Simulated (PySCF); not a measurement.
Series: H2E=E'H2. Gas-phase values, no solvent. One relaxed conformer stands for each flexible species; it need not be the lowest. Strings in code marks are SMILES.

All values below come from PySCF with CAM-B3LYP-D3(BJ)/def2-TZVP. Delta-SCF ions had no search for a lower state. 

```
species          HOMO (eV)  vertical ionisation energy (Delta-SCF) (eV)
---------------  ---------  -------------------------------------------
`C=[SiH2]`           -7.85                                         8.79
`[GeH2]=[CH2]`       -7.71                                         8.61
`[SiH2]=[SiH2]`      -7.10                                         7.98
`BN`                -10.15                                        11.42
`[NH2][AlH2]`        -9.02                                        10.16
`[GaH2][NH2]`        -8.84                                         9.85
`[NH2+]=C`          -19.70                                        21.29
`[CH2]=[SnH2]`       -7.29                                         8.00
```
